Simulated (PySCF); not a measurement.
Gas-phase reaction: 3 CH₃SiHCl₂ + C₃H₄ (allene) + H₂ = 3 CH₃SiH + 3 CH₂Cl₂

Method: PySCF energies (xtb for GFN2) plus ideal-gas RRHO corrections (1 bar). † marks an energy on the PBE0/def2-TZVP geometry and frequencies; other levels use their own. CCSD(T) freezes the core. 6-31G* has spherical d functions here. All species are closed-shell singlets. B3LYP is the form with VWN-RPA correlation. CH₃SiH: computed as isolated molecules; such fragments, hydroxides, amides, oligomers or adducts are transient or little studied in the gas. CCSD(T) isn't extrapolated to the basis-set limit; its ΔH°(298 K) is 1261.5 kJ in def2-SVP and 1299.0 kJ in def2-TZVPP. The harmonic model lacks anharmonicity and excited electronic states, which grow with temperature; levels with a mode under 35 cm⁻¹ are left out. Internal rotation in CH₃SiHCl₂, CH₃SiH is treated as a harmonic vibration of one conformer, which makes the entropy rough.

ΔH° and ΔS° at 298 K: B3LYP/6-31G* 1212 kJ, 228 J/K; B3LYP/def2-TZVP† 1280 kJ, 232 J/K; CCSD(T)/def2-SVP† 1262 kJ, 232 J/K; GFN2-xTB 1090 kJ, 198 J/K.

### Question
With the heat capacities included, give log10 K (1 bar) at 600, 1400, 1600, 1800, 2000 K from B3LYP/6-31G*, B3LYP/def2-TZVP†, CCSD(T)/def2-SVP†, GFN2-xTB.

### Answer
```tsv
T (K)	B3LYP/6-31G*	B3LYP/def2-TZVP†	CCSD(T)/def2-SVP†	GFN2-xTB
600	-93.9	-99.7	-98.1	-85.0
1400	-34.6	-36.9	-36.2	-31.8
1600	-29.1	-31.1	-30.5	-26.9
1800	-24.8	-26.6	-26.1	-23.1
2000	-21.4	-23.0	-22.5	-20.0
```
